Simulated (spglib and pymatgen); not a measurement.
# Sc$_{2}$V$_{3}$Si$_{4}$: a form to analyse

```cif
data_Sc8Si16V12
_chemical_formula_sum 'Sc8 V12 Si16'
_space_group_name_H-M_alt 'P41212'
_space_group_IT_number 92
_space_group_name_Hall 'P 4abw 2nw'
_cell_length_a 6.60925
_cell_length_b 6.60925
_cell_length_c 12.23829
_cell_angle_alpha 90.000
_cell_angle_beta 90.000
_cell_angle_gamma 90.000
loop_
_atom_site_label
_atom_site_type_symbol
_atom_site_symmetry_multiplicity
_atom_site_Wyckoff_symbol
_atom_site_fract_x
_atom_site_fract_y
_atom_site_fract_z
_atom_site_occupancy
Sc1 Sc 8 b 0.00182 0.66260 0.03023 1
V1 V 4 a 0.33129 0.33129 0.00000 1
V2 V 8 b 0.00845 0.15663 0.12660 1
Si1 Si 8 b 0.20610 0.45932 0.18591 1
Si2 Si 8 b 0.12982 0.20375 0.31963 1
```

Q: List the strongest reflections for Cu Kα radiation (λ = 1.54184 Å).

A: Simulated powder pattern, Cu Kα, λ = 1.54184 Å (kinematic, ideal powder, no thermal factors, no anomalous dispersion; the 30 strongest lines at most, above 1 %, up to 2θ = 90°):

```tsv
2θ (°)	I/Imax (%)	hkl
15.24	10	(101)
30.75	10	(202)
31.13	9.2	(211)
33.67	14	(212)
34.94	9.8	(203)
35.06	27	(114)
37.58	75	(213)
38.53	18	(220)
39.25	97	(221)+(105)
41.65	100	(115)+(301)
42.53	13	(214)
43.67	82	(302)
43.95	12	(311)
44.69	11	(223)
45.88	17	(312)
48.71	11	(116)
53.06	7.8	(314)
57.80	18	(402)
61.64	13	(217)
62.23	13	(413)
63.39	9.7	(421)+(325)
63.76	20	(316)
67.47	23	(334)+(208)
70.18	8.4	(317)+(415)
81.46	8.8	(417)
81.98	12	(523)+(229)
84.40	10	(2 0 10)
84.60	9.5	(515)
86.16	8.0	(427)+(531)
88.83	7.4	(600)
```

Coordinates from mp-504941 of the Materials Project (computed, not measured). (spglib and pymatgen; tolerance 0.01 Å.)
